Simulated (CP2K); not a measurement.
# Input and output of a self-consistent single point for TlCuO2 (P1, 8 atoms in the cell) (CP2K)

Method: LDA (Pade form), GPW, DZVP-MOLOPT-SR-GTH basis, GTH-PADE potentials (GTH_POTENTIALS) run with CP2K.

Input as run:

```
&GLOBAL
  PROJECT scf
  RUN_TYPE ENERGY_FORCE
  PRINT_LEVEL MEDIUM
&END GLOBAL
&FORCE_EVAL
  METHOD Quickstep
  STRESS_TENSOR ANALYTICAL
  &DFT
    BASIS_SET_FILE_NAME BASIS_MOLOPT
    POTENTIAL_FILE_NAME GTH_POTENTIALS
    &QS
      METHOD GPW
      EPS_DEFAULT 1E-10
    &END QS
    &MGRID
      CUTOFF 600
      REL_CUTOFF 50
      NGRIDS 5
    &END MGRID
    &SCF
      SCF_GUESS ATOMIC
      EPS_SCF 1E-7
      MAX_SCF 100
      ADDED_MOS 12
      &DIAGONALIZATION
        ALGORITHM STANDARD
      &END DIAGONALIZATION
      &MIXING
        METHOD BROYDEN_MIXING
        ALPHA 0.2
        NBUFFER 12
        BETA 1
      &END MIXING
      &SMEAR ON
        METHOD GAUSSIAN
        SIGMA [eV] 0.136
      &END SMEAR
    &END SCF
    &KPOINTS
      SCHEME MONKHORST-PACK 4 3 3
      GAMMA_CENTERED T
    &END KPOINTS
    &XC
      &XC_FUNCTIONAL PADE
      &END XC_FUNCTIONAL
    &END XC
    &PRINT
      &MO
        EIGENVALUES T
        OCCUPATION_NUMBERS T
        NDIGITS 8
        FILENAME mo
        &EACH
          QS_SCF 0
        &END EACH
        ADD_LAST NUMERIC
      &END MO
      &MULLIKEN ON
      &END MULLIKEN
    &END PRINT
  &END DFT
  &SUBSYS
    &CELL
      A 5.67507000 0.00000000 0.00000000
      B 0.00000000 5.48565000 0.00000000
      C -2.78040100 0.00000000 5.15828600
      PERIODIC XYZ
    &END CELL
    &COORD
      SCALED
      Tl       0.69760800     0.74749800     0.86200000
      Tl       0.30132600     0.25190900     0.13077200
      Cu       0.98793500     0.24460800     0.49763400
      Cu       0.00954700     0.75609300     0.50426400
      O        0.99065600     0.00083700     0.28548800
      O        0.00044600     0.99926300     0.71011300
      O        0.00117700     0.50218400     0.71426200
      O        1.01130600     0.49760800     0.29546700
    &END COORD
    &KIND Tl
      BASIS_SET DZVP-MOLOPT-SR-GTH-q13
      POTENTIAL GTH-PADE-q13
    &END KIND
    &KIND Cu
      BASIS_SET DZVP-MOLOPT-SR-GTH-q11
      POTENTIAL GTH-PADE-q11
    &END KIND
    &KIND O
      BASIS_SET DZVP-MOLOPT-SR-GTH-q6
      POTENTIAL GTH-PADE-q6
    &END KIND
  &END SUBSYS
  &PRINT
    &FORCES ON
    &END FORCES
    &STRESS_TENSOR ON
    &END STRESS_TENSOR
  &END PRINT
&END FORCE_EVAL
```

Log, with long lists cut:

```
 GLOBAL| Method name                                                        CP2K
 GLOBAL| Project name                                                        scf
 GLOBAL| Run type                                                   ENERGY_FORCE

 CELL| Volume [angstrom^3]:                                           160.584911
 CELL| Vector a [angstrom]:       5.675     0.000     0.000   |a| =     5.675070
 CELL| Vector b [angstrom]:       0.000     5.486     0.000   |b| =     5.485650
 CELL| Vector c [angstrom]:      -2.780     0.000     5.158   |c| =     5.859910
 CELL| Angle (b,c), alpha [degree]:                                    90.000000
 CELL| Angle (a,c), beta  [degree]:                                   118.325398
 CELL| Angle (a,b), gamma [degree]:                                    90.000000
 CELL| Numerically orthorhombic:                                              NO
 CELL| Periodicity                                                           XYZ

 DFT| Spin restricted Kohn-Sham (RKS) calculation                            RKS
 DFT| Multiplicity                                                             1
 DFT| Number of spin states                                                    1
 DFT| Charge                                                                   0
 DFT| XC density smoothing                                                  NONE
 DFT| XC derivatives                                                          PW

 QS| Method:                                                                 GPW
 QS| Density plane wave grid type                        NON-SPHERICAL FULLSPACE
 QS| Number of grid levels:                                                    5
 QS| Density cutoff [a.u.]:                                                300.0
 QS| Multi grid cutoff [a.u.]: 1) grid level                               300.0
   [... lines left out ...]
 BRILLOUIN| Wavefunction type                                            COMPLEX
 BRILLOUIN| List of Kpoints [2 Pi/Bohr]                                       19
 BRILLOUIN| Number           Weight            X              Y              Z
 BRILLOUIN|     1           0.05556       -0.25000       -0.33333       -0.33333
 BRILLOUIN|     2           0.05556       -0.25000       -0.33333        0.00000
 BRILLOUIN|     3           0.05556       -0.25000       -0.33333        0.33333
   [... 16 lines left out ...]
 *******************************************************************************

 Extrapolation method: initial_guess

 Re-scaling the density matrix to get the right number of electrons
                  # Electrons              Trace(P)               Scaling factor
                           72                72.000                        1.000

 Number of electrons:                                                         72
 Number of occupied orbitals:                                                 36
 Number of molecular orbitals:                                                48

 Number of orbital functions:                                                152
 Number of independent orbital functions:                                    152
 SCF WAVEFUNCTION OPTIMIZATION

  Step     Update method      Time    Convergence         Total energy    Change
     1 NoMix/Diag. 0.20E+00      -     2.01825737      -259.8855921406 -2.60E+02
     2 Broy./Diag. 0.20E+00      -     0.46922072      -259.0293761230  8.56E-01
     3 Broy./Diag. 0.20E+00      -     0.24185725      -259.6566113708 -6.27E-01
     4 Broy./Diag. 0.20E+00      -     0.05162329      -260.1907740957 -5.34E-01
     5 Broy./Diag. 0.20E+00      -     0.03352839      -260.4263314084 -2.36E-01
     6 Broy./Diag. 0.20E+00      -     0.01025719      -260.4747067791 -4.84E-02
     7 Broy./Diag. 0.20E+00      -     0.00561880      -260.1395531907  3.35E-01
   [... 12 lines left out ...]
    20 Broy./Diag. 0.20E+00      -     0.00000185      -260.1116338542 -8.70E-06
    21 Broy./Diag. 0.20E+00      -     0.00000033      -260.1116390482 -5.19E-06
    22 Broy./Diag. 0.20E+00      -     0.00000039      -260.1116395886 -5.40E-07
    23 Broy./Diag. 0.20E+00      -     0.00000018      -260.1116383366  1.25E-06
    24 Broy./Diag. 0.20E+00      -     0.00000006      -260.1116364204  1.92E-06
  *** SCF run converged in    24 steps ***

  Electronic density on regular grids:        -71.9999999628        0.0000000372
  Core density on regular grids:               71.9999999939       -0.0000000061
  Total charge density on r-space grids:        0.0000000311
  Total charge density g-space grids:           0.0000000311

  Overlap energy of the core charge distribution:               0.00000042165781
  Self energy of the core charge distribution:               -466.21338898088845
  Core Hamiltonian energy:                                    139.94288533636936
  Hartree energy:                                             107.81948506390307
  Exchange-correlation energy:                                -41.66058647927062
  Smearing free energy correction:                             -0.00003178217337
  Fermi energy:                                                 0.07672669090537

  Total energy:                                              -260.11163642039901
  Total energy (extrapolated to sigma->0):                   -260.11162052931235

                     Mulliken Population Analysis

 #  Atom  Element  Kind  Atomic population                           Net charge
       1     Tl       1         12.469181                              0.530819
       2     Tl       1         12.473847                              0.526153
       3     Cu       2         10.906120                              0.093880
       4     Cu       2         10.908510                              0.091490
       5     O        3          6.296698                             -0.296698
       6     O        3          6.290747                             -0.290747
       7     O        3          6.328824                             -0.328824
       8     O        3          6.326074                             -0.326074
 # Total charge                             72.000000                 -0.000000

 ENERGY| Total FORCE_EVAL ( QS ) energy [hartree]           -260.111636174137800

 FORCES| Atomic forces [hartree/bohr]
 FORCES|   Atom     x               y               z               |f|
 FORCES|      1  5.14557328E-03 -8.27632869E-04  2.59753362E-03   5.82315047E-03
 FORCES|      2 -5.86227600E-03  8.28406383E-04 -2.60969289E-04   5.92626712E-03
 FORCES|      3  4.14400215E-03  2.67095757E-02 -5.43607750E-03   2.75703668E-02
 FORCES|      4  2.69552337E-03 -2.76138270E-02  1.49953033E-04   2.77454820E-02
 FORCES|      5  4.47612252E-04  5.57887769E-04  2.67241957E-04   7.63553374E-04
 FORCES|      6 -4.25593314E-03 -1.59812164E-04  4.27469779E-03   6.03419821E-03
 FORCES|      7  5.06753781E-03 -1.05687467E-03 -9.30281313E-03   1.06460911E-02
 FORCES|      8 -7.69967068E-03  1.64910771E-03  7.82255442E-03   1.10994073E-02
 FORCES| Sum    -3.17630963E-04  8.68308518E-05  1.12120896E-04
 FORCES| Total atomic force                                       3.47850716E-04

 STRESS| Analytical stress tensor [bar]
 STRESS|                        x                   y                   z
 STRESS|      x       -3.52147397518E+04   6.37442483979E+02   9.26057770986E+03
 STRESS|      y        6.37442483979E+02  -5.48848774726E+04  -1.95284294362E+03
 STRESS|      z        9.26057770986E+03  -1.95284294362E+03  -4.29642414639E+04
 STRESS| 1/3 Trace                                            -4.43546195628E+04
```

The run converged in 24 iterations.

The starting cell comes from a database of computed structures (which also holds hypothetical and non-ambient phases and stackings), without a prior relaxation at this level. Its atoms were displaced at random from the sites of space group no. 11. Values carry the incompleteness of an atom-centred basis. With a pressure of about -4 GPa the cell is away from its equilibrium volume at this level. Forces in this geometry exceed 1 eV/Å.

Cost on one core of a shared machine: roughly 2 min.
